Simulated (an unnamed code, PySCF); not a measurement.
The pair A = PH3 (SMILES P) (first 4 atoms), B = CH3Cl (SMILES CCl); geometry from B3LYP-D3(BJ)/def2-TZVP.
(charge 0, multiplicity 1):
```json
[
 {"atom": "P", "x (Å)": "-0.5668", "y (Å)": "-0.2984", "z (Å)": "0.0133"},
 {"atom": "H", "x (Å)": "-0.5836", "y (Å)": "-0.4566", "z (Å)": "-1.3971"},
 {"atom": "H", "x (Å)": "-1.6049", "y (Å)": "0.6650", "z (Å)": "0.0156"},
 {"atom": "H", "x (Å)": "0.4647", "y (Å)": "0.6716", "z (Å)": "-0.0098"},
 {"atom": "C", "x (Å)": "-0.5361", "y (Å)": "-0.7434", "z (Å)": "3.8331"},
 {"atom": "Cl", "x (Å)": "-0.5332", "y (Å)": "0.9940", "z (Å)": "3.3756"},
 {"atom": "H", "x (Å)": "-0.5407", "y (Å)": "-1.3282", "z (Å)": "2.9184"},
 {"atom": "H", "x (Å)": "0.3582", "y (Å)": "-0.9417", "z (Å)": "4.4158"},
 {"atom": "H", "x (Å)": "-1.4276", "y (Å)": "-0.9372", "z (Å)": "4.4216"}
]
```

Cores are frozen in the correlated methods. Rows in 6-31G* carry no dispersion term and start afresh at each structure (6-31G* with six Cartesian d functions). MP2/6-31G* freezes PySCF's default core.

Codes used: unnamed code (Gaussian orbitals); PySCF for 6-31G* rows.

Total energies (hartree), monomers frozen at their geometry in the pair:

| structure | HF/aug-cc-pV(D+d)Z | MP2/6-31G* | CCSD(T)/aug-cc-pV(D+d)Z |
|---|---|---|---|
| AB | -841.6015045 | -841.9085773 | -842.1296558 |
| A in the pair's basis | -342.4777707 | -342.5522779 | -342.6549944 |
| B in the pair's basis | -499.1242052 | -499.3551690 | -499.4723130 |
| A | -342.4776154 | -342.5516587 | -342.6543167 |
| B | -499.1240394 | -499.3543870 | -499.4716413 |

### Question
Work out the interaction energy without and with the counterpoise correction, and the superposition error, for each level.

### Answer

E(AB) − E(A) − E(B), times 627.509 kcal/mol, with the monomers in their own basis and then in the pair's basis:
- HF/aug-cc-pV(D+d)Z: 0.09 uncorrected, 0.30 corrected; the monomers gain 0.20 kcal/mol from borrowed functions
- MP2/6-31G*: -1.59 uncorrected, -0.71 corrected; the monomers gain 0.88 kcal/mol from borrowed functions
- CCSD(T)/aug-cc-pV(D+d)Z: -2.32 uncorrected, -1.47 corrected; the monomers gain 0.85 kcal/mol from borrowed functions

The unnamed code is a program for electronic structure.
